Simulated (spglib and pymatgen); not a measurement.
YCoSi₂: orthorhombic, a = 4.0234 Å, b = 16.1839 Å, c = 3.9542 Å, α = 90.00°, β = 90.00°, γ = 90.00°.

### Question
Compute d for (1 -2 2) and (-2 1 3) and their interplanar angle.

### Answer
d(1 -2 2) = 1.733 Å, d(-2 1 3) = 1.100 Å, angle between normals 61.2°; both lie in the zone [-8 -7 -3].

### Question
Compute d for (3 -1 2) and (-1 3 0) and their interplanar angle.

### Answer
d(3 -1 2) = 1.107 Å, d(-1 3 0) = 3.225 Å, angle between normals 134.6°; both lie in the zone [-3 -1 4].

### Question
Give the spacings of the planes (3 -1 -1) and (112) and the angle between them.

### Answer
d(3 -1 -1) = 1.266 Å, d(112) = 1.764 Å, angle between normals 83.1°; both lie in the zone [-1 -7 4].

Structure: Materials Project mp-1078782, relaxed with DFT. Worked out with spglib and pymatgen to 0.01 Å.
